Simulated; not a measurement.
# Changing one interface of NiSi2/ZnS/NiSi2, part 3 of 6

What does a monolayer at the interface do to tunnelling in NiSi2/ZnS/NiSi2? Both electrodes are NiSi2 fluorite(111) turned by 180 degrees (type B); the barrier is ZnS wurtzite(0001) (whole bilayers). In the first transport cell, after relaxation, the nearest pair of electrode and barrier is Si–S at 2.34 Å, along the normal, at the lower face and Si–Zn at 2.47 Å, along the normal, at the upper one. Added layers are forced onto the same net, whatever their own spacing. All share a net of side 3.85 Å, which strains the lower electrode by +0.3 % and the barrier by +0.0 %, against typed lattice constants near PBE's. The first steps treat the bulk electrodes alone.

PBE DFT, plane waves, PAW files (the session's first sound run).

So far. Step 3 (Relaxation, 12 atoms): The largest force component on a free atom ends at 0.010 eV/Å. The work functions of the outer faces are 5.34 and 4.88 eV.

## 4. The open system: T(E), inserted clean, atomic planes in the barrier 4

This step: PBE DFT, plane waves, PAW files; ballistic transmission by layer matching between semi-infinite leads.

System of this step: NiSi2/ZnS/NiSi2. The cell holds 54 atoms: 34 Si, 16 Ni, 2 S and 2 Zn. Cell: a = 3.850 Å, b = 3.850 Å, c = 73.241 Å, α = 90.0°, β = 90.0°, γ = 120.0°. Regions: left electrode, 25 atoms (17 Si and 8 Ni); barrier, 4 atoms (2 S and 2 Zn); right electrode, 25 atoms (17 Si and 8 Ni). Vacuum lies along c.

The relaxed core is set between ideal electrode layers (this cell holds 4 atomic planes between the electrodes; where that differs from the relaxed slab, whole periods were copied in or cut out without a new relaxation), which the solver continues as semi-infinite leads. A wide energy window on a coarse mesh (12×12) shows where the Fermi level lies against the barrier's bands; the projected density of states shows how far the metals' states reach in.

input.yaml

```yaml
crystal:
  lattice:
    - [3.85, 0.0, 0.0]
    - [-1.925, 3.3341978046, 0.0]
    - [0.0, 0.0, 73.2411372683]
  atoms:
    - { symbol: Si, position: [0.0, 0.0, 0.0955747038] }
    - { symbol: Si, position: [0.33333333, 0.66666667, 0.1169389437] }
    - { symbol: Ni, position: [0.0, 0.0, 0.1278082773] }
    - { symbol: Si, position: [0.66666667, 0.33333333, 0.1386776109] }
    - { symbol: Si, position: [0.0, 0.0, 0.1600418508] }
    - { symbol: Ni, position: [0.66666667, 0.33333333, 0.1709111843] }
    - { symbol: Si, position: [0.33333333, 0.66666667, 0.1817805179] }
    - { symbol: Si, position: [0.66666667, 0.33333333, 0.2031447578] }
    - { symbol: Ni, position: [0.33333333, 0.66666667, 0.2140140914] }
    - { symbol: Si, position: [0.0, 0.0, 0.224883425] }
    - { symbol: Si, position: [0.33333333, 0.66666667, 0.2462476649] }
    - { symbol: Ni, position: [0.0, 0.0, 0.2571169985] }
    - { symbol: Si, position: [0.66666667, 0.33333333, 0.267986332] }
    - { symbol: Si, position: [0.0, 0.0, 0.289350572] }
    - { symbol: Ni, position: [0.66666667, 0.33333333, 0.3002199055] }
    - { symbol: Si, position: [0.33333333, 0.66666667, 0.3110892391] }
    - { symbol: Si, position: [0.66666667, 0.33333333, 0.332453479] }
    - { symbol: Ni, position: [0.33333333, 0.66666667, 0.3433228126] }
    - { symbol: Si, position: [0.0, 0.0, 0.3541921461] }
    - { symbol: Si, position: [0.33333333, 0.66666667, 0.3755563861] }
    - { symbol: Ni, position: [0.0, 0.0, 0.3864257196] }
    - { symbol: Si, position: [0.66666667, 0.33333333, 0.3972950532] }
    - { symbol: Si, position: [0.0, 0.0, 0.4186592931] }
    - { symbol: Ni, position: [0.66666667, 0.33333333, 0.4295286267] }
    - { symbol: Si, position: [0.33333333, 0.66666667, 0.4409503877] }
    - { symbol: S, position: [0.33333333, 0.66666667, 0.472857459] }
    - { symbol: Zn, position: [0.66666667, 0.33333333, 0.4838886849] }
    - { symbol: S, position: [0.66666667, 0.33333333, 0.5157957511] }
    - { symbol: Zn, position: [0.33333333, 0.66666667, 0.5270414826] }
    - { symbol: Si, position: [0.33333333, 0.66666667, 0.5607761463] }
    - { symbol: Ni, position: [0.0, 0.0, 0.5704713733] }
    - { symbol: Si, position: [0.66666667, 0.33333333, 0.5813407069] }
    - { symbol: Si, position: [0.0, 0.0, 0.6027049468] }
    - { symbol: Ni, position: [0.66666667, 0.33333333, 0.6135742804] }
    - { symbol: Si, position: [0.33333333, 0.66666667, 0.6244436139] }
    - { symbol: Si, position: [0.66666667, 0.33333333, 0.6458078539] }
    - { symbol: Ni, position: [0.33333333, 0.66666667, 0.6566771874] }
    - { symbol: Si, position: [0.0, 0.0, 0.667546521] }
    - { symbol: Si, position: [0.33333333, 0.66666667, 0.6889107609] }
    - { symbol: Ni, position: [0.0, 0.0, 0.6997800945] }
    - { symbol: Si, position: [0.66666667, 0.33333333, 0.710649428] }
    - { symbol: Si, position: [0.0, 0.0, 0.732013668] }
    - { symbol: Ni, position: [0.66666667, 0.33333333, 0.7428830015] }
    - { symbol: Si, position: [0.33333333, 0.66666667, 0.7537523351] }
    - { symbol: Si, position: [0.66666667, 0.33333333, 0.775116575] }
    - { symbol: Ni, position: [0.33333333, 0.66666667, 0.7859859086] }
    - { symbol: Si, position: [0.0, 0.0, 0.7968552422] }
    - { symbol: Si, position: [0.33333333, 0.66666667, 0.8182194821] }
    - { symbol: Ni, position: [0.0, 0.0, 0.8290888157] }
    - { symbol: Si, position: [0.66666667, 0.33333333, 0.8399581492] }
    - { symbol: Si, position: [0.0, 0.0, 0.8613223891] }
    - { symbol: Ni, position: [0.66666667, 0.33333333, 0.8721917227] }
    - { symbol: Si, position: [0.33333333, 0.66666667, 0.8830610563] }
    - { symbol: Si, position: [0.66666667, 0.33333333, 0.9044252962] }
kpoints:
  mp_grid: { grid: [8, 8, 1] }
scf:
  occupations: { method: fermi_dirac, width: 0.1 }
  max_iter: 150
hamiltonian:
  xc: pbe
output:
  transmission:
    kmesh: [12, 12]
    e_range: [-3, 3]
    de: 0.1
    leads: [[10, 13], [40, 43]]
  dos: { projected: true, e_range: [-6, 5], de: 0.05 }
  write_potential: true
  write_density: true
  volumetric_format: npy
```

Command:

```
$ dft run input.yaml --threads 8 --pin off --max-ram 24576MiB --backend cpu --events-out ev --progress --plain --runs-dir out
```

Numbers of over 12 decimals in the logs are rounded to 6 here.

What it wrote:

```text
[...]
Crystal: 54 atoms, lattice volume = 940.172 Å³
Basis set: ecut = 420 eV, 18413 PW (Γ)
Bands: 284, of which v1, the nominal top of the filled ones, is band 230 counted from 1 (229 counted from 0)
Symmetry: 6 space group operations
[...]
k-points: 10 of 64 (time reversal used)
[...]
SCF iter   1: F=—  HF=-123512.456502 eV  |F-HF|=—  |Δ(HF+E_count)|=         —  Δρ=1.51e-2  dr2=9.88e1  ethr=1.77e-3  ⟨swp⟩=9.3  Hψ=14643  notcnv=0  defer=97
[...]
SCF iter  11: F=-123512.009318 eV  HF=-123512.009318 eV  |F-HF|=5.38e-8  |Δ(HF+E_count)|=   1.23e-7  Δρ=2.78e-6  dr2=8.57e-8  ethr=2.17e-11  ⟨swp⟩=2.2  Hψ=7885  notcnv=0
SCF 1 converged in 11 iterations: F = -123512.009318 eV  dr2 = 8.57e-8
[...]
transmission: 148 of 1444 steps passed
transmission: 292 of 1444 steps passed
[...]
transmission: 1444 of 1444 steps passed
WARN: The output density's exchange-correlation potential varies sharply where the density is thin. Do not read a vacuum level from v_tot or v_xc, or from such a field of the output density. On a cell that repeats whose density bears no net charge and no dipole along the vacuum's axis use v_es (v_loc + v_h of the components); under efield.dipole_correction with no amplitude use v_es + v_field, which holds any externa [...]
SCF converged after 11 iterations
Free energy (F): -123512.009318 eV
[...]
Internal energy: -123511.526249 eV  (E = F + TS)
E sigma→0 (E₀):  -123511.767784 eV
Entropy (-TS):   -0.483069 eV (-8.946 meV/atom)
Fermi energy:    8.744318 eV
[...]
--- Band table (eV; the first three rows and the last of 10) ---
  k-point 0: bands = [... 226 lower, 9.7749, 9.8474, 9.9428, 9.9428, 9.9760, 9.9760, 10.0048, 10.0912, ... 50 higher]
  k-point 1: bands = [... 226 lower, 9.4026, 9.4626, 9.4955, 9.5116, 9.5587, 9.5914, 9.6071, 9.6736, ... 50 higher]
  k-point 2: bands = [... 226 lower, 8.5311, 8.5586, 8.6748, 8.6983, 8.7968, 8.8570, 8.8570, 8.9477, ... 50 higher]
  k-point 9: bands = [... 226 lower, 7.4397, 7.4445, 7.5152, 7.7640, 8.0939, 8.1707, 8.1740, 9.1441, ... 50 higher]
--- Transmission ---
  basis      : 121 plane waves across, 76 finite elements along
  points     : 19, standing for a mesh of 12 x 12
  energies   : 61 from -3.000000 to 3.000000 eV about the Fermi level, 0.100000 eV apart; the leads are filled to 0.000000 eV, and channels, transmission and decay are at 0.000000 eV
  crystal 0  : Si2Ni1, at the sites [10, 13], period 3.1569 Å, over 25.26 Å; its Hamiltonian steps by up to 10.2 meV
    offset         : up to 0.0000 Å between an atom of the period and one for which it stands
    channels       : 1.076389e0 a spin
    conductance    : none, the energies end too early or step too widely for 300 K: set another output.transmission.e_range or a lower de, or, where they end at an eighth of basis.ecutwfc, a higher one
    slowest decay  : 0.0241 /Å at (0.3333, 0.1667)
[...]
channels       : 1.076389e0 a spin
[...]
slowest decay  : 0.0142 /Å at (0.3333, 0.1667)
  junction   : crystal 0 to crystal 1, 20.41 to 52.83 Å
    transmission   : 2.360098e-2 a spin
[...]
```

Run time: 3.7 min. Hardware: 8 threads of Arm Neoverse V2, shared host; peak memory 9.9 GiB; 27 min of CPU time.

Reading the cycles: dr2 is the Hartree energy of the density residual (eV), the measure of convergence; HF is the Harris–Foulkes estimate of the energy, which meets the free energy F at convergence.

Numbers from this step:

- free energy: -123512.0093 eV
- Fermi energy: 8.744 eV
- level to which the leads are filled: 0 eV from the Fermi level
- transmission at the Fermi level (a spin, zone mean): 0.02360
- channels of the lower lead: 1.076
- channels of the upper lead: 1.076
- potential step in the lower lead: 10.2 meV
- potential step in the upper lead: 12.1 meV

One spin. The transmission, zone mean by energy, zero at the Fermi level:

```tsv
energy (eV)	transmission, zone mean
-3.00	0.275
-2.80	0.201
-2.70	0.162
-2.50	0.183
-2.40	0.119
-2.20	0.116
-2.10	0.160
-2.00	0.0990
-1.90	0.0878
-1.70	0.0868
-1.50	0.161
-1.40	0.136
-1.20	0.0605
-1.10	0.0393
-0.90	0.0382
-0.70	0.0342
-0.60	0.0295
-0.40	0.0130
-0.20	0.0415
-0.10	0.0617
0.00	0.0236
0.10	0.0507
0.20	0.0395
0.40	0.0281
0.60	0.0371
0.70	0.0378
0.90	0.0306
1.10	0.0500
1.20	0.0674
1.40	0.142
1.50	0.116
1.70	0.0455
1.90	0.0241
2.00	0.0515
2.20	0.237
2.40	0.364
2.50	0.405
2.70	0.534
2.80	0.583
3.00	0.616
```

One spin. The open channels, zone mean by energy, zero at the Fermi level:

```tsv
energy (eV)	lower lead	upper lead
-3.00	1.11	1.11
-2.80	1.51	1.51
-2.60	1.67	1.67
-2.40	1.67	1.67
-2.20	1.76	1.76
-2.00	1.80	1.80
-1.80	1.84	1.84
-1.60	1.72	1.63
-1.30	1.40	1.40
-1.10	1.15	1.15
-0.90	1.02	1.02
-0.70	0.979	0.979
-0.50	0.688	0.688
-0.30	0.701	0.701
-0.10	1.03	1.12
0.00	1.08	1.08
0.10	1.12	1.12
0.30	1.41	1.41
0.50	1.58	1.58
0.70	1.76	1.76
0.90	1.84	1.92
1.10	2.13	2.05
1.30	1.59	1.59
1.60	1.03	1.03
1.80	0.611	0.569
2.00	1.28	1.33
2.20	2.74	2.74
2.40	2.93	2.93
2.60	3.17	3.17
2.80	3.25	3.25
3.00	2.71	2.71
```

Transmission over k1 and k2. At 0.0000 eV from the Fermi level.

Ten even steps from '_' (0.000) to '@' (0.150):
```
__----____----__________
__--::______::--________
______........__________
______..%%__%%..________
__--__..__@@@@__..__--__
__--::..%%@@__@@%%..::--
____--__..__@@@@__..__--
__________..%%__%%..____
____________........____
__________--::______::--
____________----____----
________________________
```
Columns: k1 (b1) from -0.5 to 0.417; rows upwards: k2 (b2) from -0.5 to 0.417.

Open channels of the lower lead over k1 and k2. At 0.0000 eV from the Fermi level.

Ten even steps from '_' (0.00) to '@' (3.00):
```
------____--------____--
__----**--**----________
____**@@****@@**________
____--**@@--@@**--____--
----****--****--****----
------@@@@******@@@@----
------****--****--****--
__--____--**@@--@@**--__
__________**@@****@@**__
__________----**--**----
----____--------____----
----______------______--
```
Columns: k1 (b1) from -0.5 to 0.417; rows upwards: k2 (b2) from -0.5 to 0.417.

Projected DOS an atom over height of the atomic layer and energy from the Fermi level. Layers: Si Si Ni Si Si Ni Si Si Ni Si Si Ni Si Si Ni Si Si Ni Si Si Ni Si Si Ni Si S Zn S Zn Si Ni Si Si Ni Si Si Ni Si Si Ni Si Si Ni Si Si Ni Si Si Ni Si Si Ni Si Si; projections on atoms miss part of the total, and the computed bands can run out at the top of the range; a column is the mean of 4 neighbouring layers, the last of those left over.

Ten even steps from '_' (0.09 states/eV) to '@' (2.92 states/eV), each cell a mean:
```
____________________________
__________________________..
..____________..____....__..
....__............__....__..
..................__........
..........______............
..________________________..
....__....______..__........
__........______........____
__________________________..
____________________________
__________..________________
....______..__..________..::
::........::__::........::::
::..::....==..--..::....::..
--::==::::##::==::==::::==..
==++@@++++**::::++@@++++@@__
::::--::::::::..::--::::--__
::::--::::--..::::--::::--__
::--==----::....--==------__
__............__..........__
____________..______________
```
Columns: height of the atomic layer (Å) from 8.77 to 65.5 (not evenly spaced); rows upwards: energy from the Fermi level (eV) from -6 to 5.

At the Fermi level the transmission is 0.024, as a zone mean for one spin on this coarse mesh. At the Fermi level the layers of this cell's barrier hold from 0.012 to 0.074 states an eV and atom. In the worse lead the potential repeats within 12 meV, which the program lets pass.

## 5. Conductance on a fine mesh, inserted clean, atomic planes in the barrier 4

The conductance needs T(E) within ten thermal energies of the Fermi level, on steps under 1.5 kT, and a finer mesh (24×24), since the current can rest on few wavevectors.

Edit input.yaml of step 4 so:

```diff
@@ -69,9 +69,5 @@
   transmission:
-    kmesh: [12, 12]
-    e_range: [-3, 3]
-    de: 0.1
+    kmesh: [24, 24]
+    e_range: [-0.26, 0.27]
+    de: 0.0375
     leads: [[10, 13], [40, 43]]
-  dos: { projected: true, e_range: [-6, 5], de: 0.05 }
-  write_potential: true
-  write_density: true
-  volumetric_format: npy
```

What it wrote:

```text
[...]
Crystal: 54 atoms, lattice volume = 940.172 Å³
Basis set: ecut = 420 eV, 18413 PW (Γ)
Bands: 284, of which v1, the nominal top of the filled ones, is band 230 counted from 1 (229 counted from 0)
Symmetry: 6 space group operations
[...]
k-points: 10 of 64 (time reversal used)
[...]
SCF iter   1: F=—  HF=-123512.456502 eV  |F-HF|=—  |Δ(HF+E_count)|=         —  Δρ=1.51e-2  dr2=9.88e1  ethr=1.77e-3  ⟨swp⟩=9.3  Hψ=14643  notcnv=0  defer=97
[...]
SCF iter  11: F=-123512.009318 eV  HF=-123512.009318 eV  |F-HF|=5.38e-8  |Δ(HF+E_count)|=   1.23e-7  Δρ=2.78e-6  dr2=8.57e-8  ethr=2.17e-11  ⟨swp⟩=2.2  Hψ=7885  notcnv=0
SCF 1 converged in 11 iterations: F = -123512.009318 eV  dr2 = 8.57e-8
[...]
transmission: 332 of 3294 steps passed
transmission: 664 of 3294 steps passed
[...]
transmission: 3294 of 3294 steps passed
SCF converged after 11 iterations
Free energy (F): -123512.009318 eV
[...]
Internal energy: -123511.526249 eV  (E = F + TS)
E sigma→0 (E₀):  -123511.767784 eV
Entropy (-TS):   -0.483069 eV (-8.946 meV/atom)
Fermi energy:    8.744318 eV
[...]
--- Band table (eV; the first three rows and the last of 10) ---
  k-point 0: bands = [... 226 lower, 9.7749, 9.8474, 9.9428, 9.9428, 9.9760, 9.9760, 10.0048, 10.0912, ... 50 higher]
  k-point 1: bands = [... 226 lower, 9.4026, 9.4626, 9.4955, 9.5116, 9.5587, 9.5914, 9.6071, 9.6736, ... 50 higher]
  k-point 2: bands = [... 226 lower, 8.5311, 8.5586, 8.6748, 8.6983, 8.7968, 8.8570, 8.8570, 8.9477, ... 50 higher]
  k-point 9: bands = [... 226 lower, 7.4397, 7.4445, 7.5152, 7.7640, 8.0939, 8.1707, 8.1740, 9.1441, ... 50 higher]
--- Transmission ---
  basis      : 121 plane waves across, 54 finite elements along
  points     : 61, standing for a mesh of 24 x 24
  filling    : by the input's occupations and mesh, since the crystals that have channels conduct as metals do. If one of these is a semiconductor, that mesh has misplaced its level
[...]
filled         : 21.5 meV under the level at which it is neutral
    channels       : 1.039931e0 a spin
    conductance    : 6.2435e14 S/m² at 300 K; may be off by some 0.0 % by where its bands' edges are placed, 5.6 % from the k-mesh, 1.0 % from the distance to neutral
    slowest decay  : 0.0180 /Å at (0.3333, 0.1667)
[...]
filled         : 16.8 meV under the level at which it is neutral
    channels       : 1.039931e0 a spin
[...]
slowest decay  : 0.0290 /Å at (0.2083, 0.1667)
  junction   : crystal 0 to crystal 1, 20.41 to 52.83 Å
    transmission   : 3.225028e-2 a spin
    conductance    : 2.0252e13 S/m² at 300 K (1.8479e13 on every other point, 1.9995e13 on every other energy)
    error estimate : 1.3 % from the energy spacing and 0.5 % from band edges of the leads and from resonances (wavevectors taken as independent; lower de), 22.2 % from the k-mesh, 35.7 % from the steps of its leads' Hamiltonians or their offsets (lay more layers), 0.9 % from the distance to neutral
    resistance     : 4.7777e-2 Ω µm² beyond half of each lead's own
```

It took 4.2 min on 8 threads; peak memory 9.4 GiB; 27 min of CPU time.

This step gave:

- transmission at the Fermi level (a spin, zone mean): 0.03225
- channels of the lower lead: 1.040
- channels of the upper lead: 1.040
- ballistic conductance of the lower lead: 6.24e14 S/m²
- ballistic conductance of the upper lead: 6.25e14 S/m²
- junction conductance: 2.03e13 S/m²
- error estimates by source, in the log's order: 1.3, 0.5, 22.2, 35.7, 0.9 %
- resistance-area product beyond the leads: 0.04778 Ω um²

One spin. Table of transmission, zone mean by energy, zero at the Fermi level:

```tsv
energy (eV)	transmission, zone mean
-0.260	0.0185
-0.223	0.0449
-0.185	0.0316
-0.147	0.0391
-0.110	0.0382
-0.072	0.0322
-0.035	0.0367
0.003	0.0323
0.040	0.0314
0.077	0.0354
0.115	0.0355
0.152	0.0380
0.190	0.0397
0.228	0.0444
0.265	0.0380
```

One spin. Table of open channels, zone mean by energy, zero at the Fermi level:

```tsv
energy (eV)	lower lead	upper lead
-0.260	0.821	0.842
-0.223	0.884	0.863
-0.185	0.894	0.915
-0.147	0.946	0.946
-0.110	1.01	0.988
-0.072	1.01	1.01
-0.035	1.03	1.03
0.003	1.04	1.04
0.040	1.06	1.06
0.077	1.08	1.08
0.115	1.13	1.15
0.152	1.15	1.15
0.190	1.16	1.16
0.228	1.26	1.24
0.265	1.26	1.28
```

Transmission over k1 and k2. At 0.0025 eV from the Fermi level.

Ten even steps from '_' (0.000) to '@' (0.403):
```
________..________..____________________________
____..@@..__________..@@..______________________
____@@++________________++@@____________________
__....______________________....________________
________________________________________________
________________________________________________
______________..::____::..______________________
______________::--..__..--::____________________
__..____________..--------..____________..______
____..____________----------____________..______
____@@________::..----____----..::________@@____
____..++______..------______------..______++..__
______@@________::..----____----..::________@@__
________..____________----------____________..__
________..____________..--------..____________..
______________________::--..__..--::____________
________________________..::____::..____________
________________________________________________
________________________________________________
__________________....______________________....
______________________@@++________________++@@__
________________________..@@..__________..@@..__
______________________________..________..______
________________________________________________
```
Columns: k1 (b1) from -0.5 to 0.458; rows upwards: k2 (b2) from -0.5 to 0.458.

G = 2.0e13 S/m² (1/G = 0.0494 Ω µm²). The largest error estimate is 36 %, from the leads' potential steps. In the worse lead the potential repeats within 12 meV, which the program lets pass, though it still puts 36 % of error on the junction's conductance through them. By hand, Landauer's formula with T at one energy: G = (e²/h) ΣT / A = 3.874e-5 S × 0.0645 / 12.84 Å² = 1.9e13 S/m², with T summed over both spins. The printed value averages T over the Fermi window and is 1.0 times this.

(Part 3 of 6 ends here.)

[Logs are printed without paths, hosts, clocks, repeated set-up lines and the standing remarks that a program may print on its own settings, such as how far it seeks lower states.]

[Hosts, paths, dates, database ids (printed as entryN), source tags and the programs' standing remarks are cut or masked in the printed files.]
